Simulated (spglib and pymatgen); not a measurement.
## Sb8Pd3Au structure problem

Space group R-3, hexagonal axes (No. 148); a = b = 9.276 Å, c = 11.406 Å, α = β = 90.00°, γ = 120.00°

| atom | site | symmetry | x | y | z |
|---|---|---|---|---|---|
| Sb | 6c | 3. | 0.0000 | 0.0000 | 0.1256 |
| Sb | 18f | 1 | 0.0784 | 0.4099 | 0.0390 |
| Pd | 9d | -1 | 0.5000 | 0.5000 | 0.5000 |
| Au | 3b | -3. | 0.0000 | 0.0000 | 0.5000 |

### Question
List the strongest reflections for Cu Kα radiation (λ = 1.54184 Å).

### Answer
Simulated powder pattern, Cu Kα, λ = 1.54184 Å (kinematic, ideal powder, no thermal factors, no anomalous dispersion; the 30 strongest lines at most, above 1 %, up to 2θ = 90°):

| 2θ (°) | d (Å) | I/Imax (%) | hkl |
|---|---|---|---|
| 23.48 | 3.789 | 12 | (0 2 -2 1) |
| 27.15 | 3.284 | 58 | (2 0 -2 2) |
| 30.40 | 2.940 | 100 | (1 1 -2 3)+(2 -1 -1 3) |
| 30.47 | 2.934 | 54 | (3 -1 -2 1)+(2 1 -3 1) |
| 33.34 | 2.687 | 18 | (1 0 -1 4) |
| 33.43 | 2.680 | 55 | (1 2 -3 2)+(3 -2 -1 2) |
| 33.47 | 2.678 | 48 | (3 0 -3 0) |
| 38.73 | 2.325 | 23 | (0 2 -2 4) |
| 38.83 | 2.319 | 23 | (2 2 -4 0) |
| 45.74 | 1.984 | 37 | (2 0 -2 5) |
| 45.83 | 1.980 | 78 | (4 -2 -2 3)+(2 2 -4 3) |
| 45.88 | 1.978 | 37 | (4 0 -4 1) |
| 48.03 | 1.894 | 11 | (0 4 -4 2) |
| 50.01 | 1.824 | 22 | (3 -2 -1 5)+(1 2 -3 5) |
| 50.14 | 1.819 | 14 | (3 2 -5 1)+(5 -2 -3 1) |
| 51.99 | 1.759 | 18 | (2 -1 -1 6)+(1 1 -2 6) |
| 52.09 | 1.756 | 11 | (4 -3 -1 4)+(1 3 -4 4) |
| 52.16 | 1.754 | 17 | (5 -3 -2 2)+(2 3 -5 2) |
| 52.18 | 1.753 | 19 | (4 1 -5 0)+(1 4 -5 0) |
| 63.25 | 1.470 | 9.8 | (2 2 -4 6)+(4 -2 -2 6) |
| 63.40 | 1.467 | 12 | (4 2 -6 2)+(6 -2 -4 2) |
| 65.06 | 1.434 | 12 | (2 3 -5 5)+(5 -3 -2 5) |
| 65.14 | 1.432 | 8.5 | (6 -3 -3 3)+(3 3 -6 3) |
| 66.89 | 1.399 | 9.4 | (1 5 -6 2)+(6 -5 -1 2) |
| 75.07 | 1.265 | 9.5 | (4 0 -4 7) |
| 75.18 | 1.264 | 16 | (6 -2 -4 5)+(4 2 -6 5) |
| 75.25 | 1.263 | 17 | (0 6 -6 3)+(6 0 -6 3) |
| 78.50 | 1.218 | 12 | (5 2 -7 3)+(2 5 -7 3) |
| 83.08 | 1.163 | 19 | (0 4 -4 8) |
| 83.35 | 1.159 | 19 | (4 4 -8 0) |

Coordinates from mp-1219480 of the Materials Project (computed, not measured). (spglib and pymatgen; tolerance 0.01 Å.)
